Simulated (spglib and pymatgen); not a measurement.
Lu3In: hexagonal, a = 6.6823 Å, b = 6.6823 Å, c = 5.4817 Å, α = 90.00°, β = 90.00°, γ = 120.00°.

Problem. Compute d for (023) and (031) and their interplanar angle.

Solution. d(023) = 1.545 Å, d(031) = 1.820 Å, angle between normals 38.3°; both lie in the zone [-1 0 0].

Problem. Compute d for (012) and (1 -1 0) and their interplanar angle.

Solution. d(012) = 2.477 Å, d(1 -1 0) = 5.787 Å, angle between normals 102.4°; both lie in the zone [2 2 -1].

Problem. Give the spacings of the planes (2 -2 3) and (233) and the angle between them.

Solution. d(2 -2 3) = 1.545 Å, d(233) = 1.074 Å, angle between normals 63.4°; both lie in the zone [-3 0 2].

Coordinates from mp-1185478 of the Materials Project (computed, not measured). (spglib and pymatgen; tolerance 0.01 Å.)
